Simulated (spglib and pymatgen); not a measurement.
Yb3(SiNi3)2 in Im-3m

```cif
data_Ni24Si8Yb12
_chemical_formula_sum 'Yb12 Si8 Ni24'
_space_group_name_H-M_alt 'Im-3m'
_space_group_IT_number 229
_space_group_name_Hall '-I 4 2 3'
_cell_length_a 8.69870
_cell_length_b 8.69870
_cell_length_c 8.69870
_cell_angle_alpha 90.000
_cell_angle_beta 90.000
_cell_angle_gamma 90.000
loop_
_atom_site_label
_atom_site_type_symbol
_atom_site_symmetry_multiplicity
_atom_site_Wyckoff_symbol
_atom_site_fract_x
_atom_site_fract_y
_atom_site_fract_z
_atom_site_occupancy
Yb1 Yb 12 e 0.00000 0.00000 0.29862 1
Si1 Si 8 c 0.25000 0.25000 0.25000 1
Ni1 Ni 24 h 0.00000 0.32640 0.32640 1
```

### Question
How many optical modes are there at Γ, of which symmetry, and which show in IR and Raman spectra?

### Answer
Point group m-3m, 22 atoms in the primitive cell, 66 modes. Γ = 2A1g + A2g + 3Eg + 3T1g + 3T2g + 2A2u + 2Eu + 7T1u + 4T2u. Acoustic: T1u. IR active: 6T1u. Raman active: 2A1g + 3Eg + 3T2g. Silent: A2g + 3T1g + 2A2u + 2Eu + 4T2u. (Labels as in phonopy's character tables, standard setting.)

The structure is the DFT-relaxed one (GGA, GGA+U or r2SCAN) of Materials Project entry mp-1191851. (spglib and pymatgen; tolerance 0.01 Å.)
